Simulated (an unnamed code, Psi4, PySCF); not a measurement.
C$_{3}$H$_{8}$O, charge -1, doublet, at the geometry of the source list (a state made from the parent by changing its charge; the spin is typed, not shown lowest) (in this run its highest filled SCF level lies above zero, so its values depend strongly on the basis, on diffuse functions most of all). Base run: CCSD(T)/STO-3G in PySCF.

Here is a job for PySCF.
```python
from pyscf import gto, scf, cc

mol = gto.M(
    atom='''
C    -1.07710000    0.68590000   -0.08530000
C    -0.00730000   -0.39510000   -0.24390000
C     1.37640000    0.13750000    0.10950000
O    -0.25900000   -1.49660000    0.61110000
H    -0.85500000    1.52940000   -0.73240000
H    -1.10320000    1.02880000    0.94600000
H    -2.05950000    0.29720000   -0.34890000
H    -0.00380000   -0.74310000   -1.29220000
H     1.38300000    0.47170000    1.14290000
H     2.11220000   -0.65280000   -0.00230000
H     1.63880000    0.96700000   -0.54030000
H    -1.14540000   -1.83010000    0.43590000
''',
    basis='sto-3g',
    charge=-1,
    spin=1,
    verbose=4,
)

mf = scf.UHF(mol)
mf.kernel()

mycc = cc.CCSD(mf)
mycc.kernel()
et = mycc.ccsd_t()
print('E(CCSD(T)) = %.10f' % (mycc.e_tot + et))
```

The same geometry, method and basis name were run in the unnamed code and Psi4 and PySCF, at each program's defaults and at the settings that a row names. The base is PySCF at its defaults. Differences at the defaults can come from grids, fitting, cores and function types together.

```json
[
 {"code and settings": "PySCF, defaults (exact integrals, spherical functions, all electrons correlated)", "ΔE vs base (mEh)": "0.000", "basis functions": "28", "E (Eh)": "-190.44787", "SCF cycles": "15"},
 {"code and settings": "Psi4, defaults (exact integrals, spherical functions, all electrons correlated)", "ΔE vs base (mEh)": "0.000", "basis functions": "28", "E (Eh)": "-190.44787", "SCF cycles": "18"},
 {"code and settings": "unnamed code, defaults (factorised integrals, spherical functions, frozen core)", "ΔE vs base (mEh)": "1.429", "basis functions": "28", "E (Eh)": "-190.44644", "SCF cycles": "-"},
 {"code and settings": "PySCF, frozen core", "ΔE vs base (mEh)": "1.409", "basis functions": "28", "E (Eh)": "-190.44646", "SCF cycles": "15"},
 {"code and settings": "Psi4, exact integrals, spherical functions, frozen core", "ΔE vs base (mEh)": "1.409", "basis functions": "28", "E (Eh)": "-190.44646", "SCF cycles": "18"},
 {"code and settings": "unnamed code, high accuracy, frozen core", "ΔE vs base (mEh)": "1.409", "basis functions": "28", "E (Eh)": "-190.44646", "SCF cycles": "-"}
]
```

Open shells are given as the SCF converged; they aren't shown to be the lowest states, and a large step between rows can be another state.
